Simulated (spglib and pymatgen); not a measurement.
```
CELL_PARAMETERS angstrom
      7.87266     0.00000     0.00000
     -3.93633     6.81792     0.00000
      0.00000     0.00000     4.38341
ATOMIC_POSITIONS crystal
  La 0.41833 0.41833 0.50000
  La 0.00000 0.58167 0.50000
  La 0.58167 0.00000 0.50000
  Mg 0.76598 0.76598 0.00000
  Mg 0.00000 0.23402 0.00000
  Mg 0.23402 0.00000 0.00000
  Ag 0.66667 0.33333 0.00000
  Ag 0.33333 0.66667 0.00000
  Ag 0.00000 0.00000 0.50000
```

Question: Give it as an XYZ file.

Answer: 
```xyz
9
Lattice="7.8727 0.0000 0.0000 -3.9363 6.8179 0.0000 0.0000 0.0000 4.3834" Properties=species:S:1:pos:R:3 pbc="T T T"
La     1.6467     2.8521     2.1917
La    -2.2896     3.9658     2.1917
La     4.5793     0.0000     2.1917
Mg     3.0152     5.2224     0.0000
Mg    -0.9212     1.5955     0.0000
Mg     1.8424     0.0000     0.0000
Ag     3.9363     2.2726     0.0000
Ag     0.0000     4.5453     0.0000
Ag     0.0000     0.0000     2.1917
```

The structure is the DFT-relaxed one (GGA, GGA+U or r2SCAN) of Materials Project entry mp-1079843. By spglib and pymatgen, symprec 0.01 Å.
